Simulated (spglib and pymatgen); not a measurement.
Simulated powder pattern, Cu Kα1, λ = 1.54056 Å (kinematic, ideal powder, no thermal factors, no anomalous dispersion; the 14 strongest lines at most, above 1 %, up to 2θ = 90°):

| 2θ (°) | I/Imax (%) |
|---|---|
| 19.03 | 21 |
| 19.20 | 96 |
| 21.20 | 100 |
| 21.82 | 77 |
| 22.36 | 18 |
| 23.54 | 25 |
| 33.58 | 24 |
| 34.81 | 55 |
| 35.21 | 22 |
| 36.44 | 17 |
| 36.87 | 15 |
| 38.97 | 32 |
| 44.78 | 27 |
| 53.23 | 16 |

Question: To which candidate does the pattern belong?
A. K2Te3, Pnma (No. 62), a = 16.0423 Å, b = 10.2237 Å, c = 4.6603 Å, α = β = γ = 90.00°
B. KC8, Fddd, origin choice 1 (No. 70), a = 4.9558 Å, b = 8.5821 Å, c = 21.0638 Å, α = β = γ = 90.00°
C. Cs5Hg19, I4/m (No. 87), a = b = 12.0798 Å, c = 11.1407 Å, α = β = γ = 90.00°
D. Cs6K7, P6₃/mmc (No. 194), a = b = 9.2375 Å, c = 34.3981 Å, α = β = 90.00°, γ = 120.00°

Answer: D, Cs6K7, P6₃/mmc (No. 194), a = b = 9.2375 Å, c = 34.3981 Å, α = β = 90.00°, γ = 120.00°

Other candidates: K2Te3, DFT-relaxed, Materials Project mp-7289; KC8, DFT-relaxed, Materials Project mp-28930; Cs5Hg19, DFT-relaxed, Materials Project mp-542239.

Coordinates from mp-569866 of the Materials Project (computed, not measured). By spglib and pymatgen, symprec 0.01 Å.
